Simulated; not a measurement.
A model phase of MnSi is cubic.

Simulated powder pattern, Cu Kα, λ = 1.54184 Å (kinematic, ideal powder, no thermal factors, no anomalous dispersion; the 18 strongest lines at most, above 1 %, up to 2θ = 90°):

| 2θ (°) | I/Imax (%) |
|---|---|
| 31.41 | 21 |
| 36.43 | 100 |
| 52.47 | 65 |
| 62.44 | 7.0 |
| 65.55 | 21 |
| 77.38 | 9.5 |
| 85.87 | 2.2 |
| 88.68 | 27 |

**Question.** What lattice and cell parameters give these lines?

**Answer.** With 1/d² = (h² + k² + l²)/a², the values of sin²θ stand in the ratios 3 : 4 : 8 : 11 : 12 : 16 : 19 : 20. Centring F, a = 4.9330 Å, b = 4.9330 Å, c = 4.9330 Å, α = 90.00°, β = 90.00°, γ = 90.00°. Lines: 31.41° (111), 36.43° (200), 52.47° (220), 62.44° (311), 65.55° (222), 77.38° (400), 85.87° (331), 88.68° (420). The structure behind the pattern has space group Fm-3m (No. 225); the lines alone need not fix it.

Cell and atoms are relaxed ones (r2SCAN, magnetic, in a state not proven the lowest, no dispersion term). These elements were put into this structure type; it need not be a real phase. By spglib and pymatgen, symprec 0.01 Å.
